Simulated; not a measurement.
BP in P6₄22

Space group P6₄22 (No. 181); a = 3.2788 Å, b = 3.2788 Å, c = 6.9953 Å, α = 90.00°, β = 90.00°, γ = 120.00°

| atom | site | symmetry | x | y | z |
|---|---|---|---|---|---|
| B | 3c | 222 | 0.5000 | 0.0000 | 0.0000 |
| P | 3d | 222 | 0.5000 | 0.0000 | 0.5000 |

Task: Expand the sites to the full conventional cell.

Result: 6 atoms, in fractional coordinates:

```
atom       x       y       z
----  ------  ------  ------
B     0.0000  0.5000  0.3333
B     0.5000  0.0000  0.0000
B     0.5000  0.5000  0.6667
P     0.0000  0.5000  0.8333
P     0.5000  0.0000  0.5000
P     0.5000  0.5000  0.1667
```

Cell and atoms are relaxed ones (PBE, not spin-polarised, no dispersion term). This is a model phase: the elements were set into a structure type, and it need not exist. (spglib and pymatgen; tolerance 0.01 Å.)
